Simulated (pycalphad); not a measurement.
All values are pycalphad results on the COST 507 light-alloy database (1999) (1 atm), not direct measurements. The database dates from 1999; later assessments differ in places, in temperatures and in the compounds included. Kinetics are ignored, which matters at the lower temperatures.

Molar enthalpy of Mg-5.82Al-2.83Cu (at.%) in equilibrium (SER reference):

| T (°C) | H (kJ/mol) | phases |
|---|---|---|
| 777 | 29.25 | LIQUID |
| 727 | 27.55 | LIQUID |
| 677 | 25.85 | LIQUID |
| 627 | 24.16 | LIQUID |
| 602 | 23.33 | LIQUID |
| 577 | 19.79 | LIQUID + HCP_A3 |
| 527 | 15.78 | HCP_A3 + LIQUID |
| 477 | 11.11 | HCP_A3 + LAVES_C36 |
| 452 | 10.34 | HCP_A3 + LAVES_C36 |
| 427 | 9.59 | HCP_A3 + LAVES_C36 |
| 377 | 8.10 | HCP_A3 + LAVES_C36 |
| 327 | 6.58 | HCP_A3 + LAVES_C36 + QPHASE |
| 277 | 4.97 | HCP_A3 + LAVES_C36 + QPHASE |
| 227 | 3.46 | HCP_A3 + QPHASE + LAVES_C36 |
| 177 | 2.03 | HCP_A3 + QPHASE + LAVES_C36 |
| 127 | 0.67 | HCP_A3 + QPHASE + LAVES_C36 |
| 77 | -0.65 | HCP_A3 + QPHASE + LAVES_C36 |

Cooling from 602 °C to 477 °C, across the freezing range, releases 12.2 kJ/mol, or 478 J/g. The slope is 33 J/(mol K) in the liquid and 30 J/(mol K) just below the solidus, where it includes any heat of precipitation. Liquidus 597 °C, solidus 500 °C. Changes were sought between steps of 25 K, so a narrower field can be missed.

Database names, with the compositions (at.%) that they take in these runs: LAVES_C36: Al 34-37 Mg 33 Cu 30-32; QPHASE: Al 44 Mg 38 Cu 19. HCP_A3 is hcp.
